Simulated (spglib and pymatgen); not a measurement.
Space group Ama2 (No. 40); a = 8.4707 Å, b = 6.5294 Å, c = 4.2075 Å, α = β = γ = 90.00°

```csv
atom,site,symmetry,x,y,z
Tm,4a,..2,0.0000,0.0000,0.0642
B,4b,m..,0.2500,0.3659,0.1299
O,8c,1,0.6016,0.1724,0.4986
O,4b,m..,0.2500,0.4468,0.4315
```

Problem. Do the factor-group analysis of the Γ-point phonons.

Solution. Point group mm2, 10 atoms in the primitive cell, 30 modes. Γ = 8A1 + 6A2 + 7B1 + 9B2. Acoustic: A1 + B1 + B2. IR active: 7A1 + 6B1 + 8B2. Raman active: 7A1 + 6A2 + 6B1 + 8B2. Silent: none. (Labels as in phonopy's character tables, standard setting.)

The structure is the DFT-relaxed one (GGA, GGA+U or r2SCAN) of Materials Project entry mp-760484. Analysis: spglib and pymatgen, 0.01 Å.
